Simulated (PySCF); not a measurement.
C2H3ClO2Si, SMILES Cl[SiH]1OC=CO1. Heavy atoms are numbered as in [Cl:1][SiH:2]1[O:3][CH:4]=[CH:5][O:6]1. Hydrogens are named by the atom that carries them.

The structure is a stationary point at PBE0-D3(BJ)/def2-SVP. The structure was generated by enumeration, and PubChem lists no compound with its InChIKey, so it may never have been made.

Calculation: PBE/pcSseg-1 in PySCF.

GIAO shieldings, no solvent; atoms alike by connectivity are averaged. δ = σ(ref) − σ: ³⁵Cl against HCl (σ = 936.5 ppm); ²⁹Si against TMS (σ = 335.4 ppm); ¹⁷O against H2O (σ = 334.3 ppm); ¹³C against TMS (σ = 182.0 ppm); ¹H against TMS (σ = 31.49 ppm), references at their B3LYP-D3(BJ)/def2-TZVP geometries, non-relativistic (without spin–orbit terms, shifts of atoms bonded to Cl or Br come out too high).

```csv
nucleus,atoms,count,δ (ppm)
³⁵Cl,Cl1,1,147.2
²⁹Si,Si2 (SiH),1,-1.5
¹⁷O,O3,2,151.9
¹³C,C4 (CH),2,138.7
¹H,H on C4,2,6.97
¹H,H on Si2,1,6.39
```
